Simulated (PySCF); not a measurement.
Gas-phase reaction: SiH₄ + 2 HBr ⇌ SiBr₂ + 3 H₂

Energies from PySCF, thermal terms from the rigid-rotor harmonic-oscillator model, ideal gas at 1 bar. The comparison is the NASA 1993 polynomial table, which mixes measured and estimated data. † marks an energy on the PBE0/def2-TZVP geometry and frequencies; other levels use their own. MP2 and CCSD(T) freeze the core. All species are closed-shell singlets. B3LYP is the form with VWN-RPA correlation. Br: all electrons, no relativistic terms. MP2 isn't extrapolated to the basis-set limit; its ΔH°(298 K) is 28.7 kJ in def2-SVP and -1.9 kJ in def2-TZVPP. CCSD(T) isn't extrapolated to the basis-set limit; its ΔH°(298 K) is 37.6 kJ in def2-SVP and 10.9 kJ in def2-TZVPP. The harmonic model lacks anharmonicity and excited electronic states, which grow with temperature; levels with a mode under 35 cm⁻¹ are left out. The table's entry may be an old estimate for SiBr₂ (not checked at source).

| level | ΔH°(298 K), kJ | minus table | ΔG°(1800 K), kJ |
|---|---|---|---|
| table | -13.7 | - | -218.6 |
| B3LYP/def2-TZVP† | -3.4 | 10.3 | -207.0 |
| BLYP/def2-TZVP† | -26.1 | -12.4 | -229.7 |
| CCSD(T)/def2-TZVPP† | 10.9 | 24.6 | -192.7 |
| HF/def2-TZVP† | 46.8 | 60.5 | -156.8 |
| MP2/def2-SVP† | 28.7 | 42.4 | -174.9 |
| MP2/def2-TZVPP† | -1.9 | 11.8 | -205.5 |
| PBE/def2-TZVP† | -19.4 | -5.7 | -223.0 |
| PBE0/def2-TZVP | 5.3 | 19.0 | -198.3 |
| LDA/def2-TZVP† | 10.1 | 23.8 | -193.5 |
| ωB97M-V/def2-TZVP† | -9.6 | 4.1 | -213.2 |
